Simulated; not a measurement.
DFT, PBE, plane waves, the program's default PAW files: TiO2, atoms displaced (from the phase in space group 141, mp-390) (O4Ti2), 6 atoms, spin-polarised from a ferromagnetic start (1 μB on Ti), ending non-magnetic. Basis and mesh were picked for this test and aren't claimed converged.

- cell = 5.50, 5.50, 5.50 Å; 139.8, 139.8, 58.2°
- distance to the nearest atom = 1.88 to 1.92 Å
- task = single point
- k mesh = 6×6×8
- hamiltonian.xc = pbe
- kind of files = paw
- scf.occupations.method = fermi_dirac
- scf.occupations.width = 0.05 eV
- output.forces = true
- magnetization.spin_polarized = true
- binding of workers (--pin) = off
- k-point pools (--kpoint-pools) = 1
- memory maximum (--max-ram) = 8GiB
- accuracy = medium (default)
- basis.precision = auto (default)
- basis.xc_grid = 2 (default)
- scf.eigensolver.kind = auto (default)
- scf.convergence.dr2_threshold = 1e-07 (default)
- scf.lower_state_search = light (default)
- k-points after symmetry (for each spin) = 148
- bands at the start = 31
- electrons = 48
- plane waves at Γ = 1333
- cutoff (eV) = 420
- FFT grid = 27×27×40
- symmetry operations = 1

Settings of this run: scf.mixing.algorithm = anderson, scf.mixing.preconditioner = auto, scf.mixing.ndim = 1, scf.algorithm = auto; 4 threads.

| iteration | dr2 (eV) | Hψ |
|---|---|---|
| 1 | 3.21e0 | 36878 |
| 2 | 1.16e0 | 17691 |
| 3 | 6.74e-1 | 9176 |
| 4 | 4.37e-1 | 9176 |
| 5 | 2.88e-1 | 9176 |
| 6 | 1.92e-1 | 9176 |
| 7 | 1.29e-1 | 9208 |
| 8 | 8.71e-2 | 9308 |
| 9 | 5.95e-2 | 9514 |
| 10 | 4.08e-2 | 9498 |
| 11 | 2.81e-2 | 9440 |
| 12 | 1.95e-2 | 9352 |
| 13 | 1.36e-2 | 9272 |
| 14 | 9.53e-3 | 9248 |
| … | … | … |
| 25 | 2.23e-4 | 9184 |
| 26 | 1.60e-4 | 9184 |
| 27 | 1.15e-4 | 9184 |
| 28 | 8.29e-5 | 9176 |
| 29 | 5.99e-5 | 9176 |
| 30 | 4.31e-5 | 9192 |
| 31 | 3.11e-5 | 9176 |
| 32 | 2.24e-5 | 9184 |
| … | … | … |
| 42 | 8.68e-7 | 9176 |
| 43 | 6.21e-7 | 9176 |
| 44 | 4.49e-7 | 9176 |
| 45 | 3.25e-7 | 9176 |
| 46 | 2.35e-7 | 9176 |
| 47 | 1.70e-7 | 9176 |
| 48 | 1.23e-7 | 9176 |
| 49 | 8.89e-8 | 18923 |

It converged after 49 SCF iterations (all cycles of the run, searches included).

Task: The cycle is slow. Which setting should be changed?

Result: One answer among several that fit: scf.mixing.ndim = not set (15 SCF iterations (all cycles of the run, searches included)) or scf.mixing.ndim = 16 (15 SCF iterations (all cycles of the run, searches included)) or scf.mixing.ndim = 4 (18 SCF iterations (all cycles of the run, searches included)), all else kept. With more settings changed, the fewest of all runs of this system: scf.mixing.algorithm = auto (default), scf.mixing.preconditioner = local_kerker, scf.mixing.ndim = not set (11). The first change moves the result by: energy under 0.001 meV/atom, forces (largest component) 0.092 meV/Å, magnetization equal as printed, absolute magnetization under 0.001 μB/atom. Counts are of single runs.

Keys are those of the program.
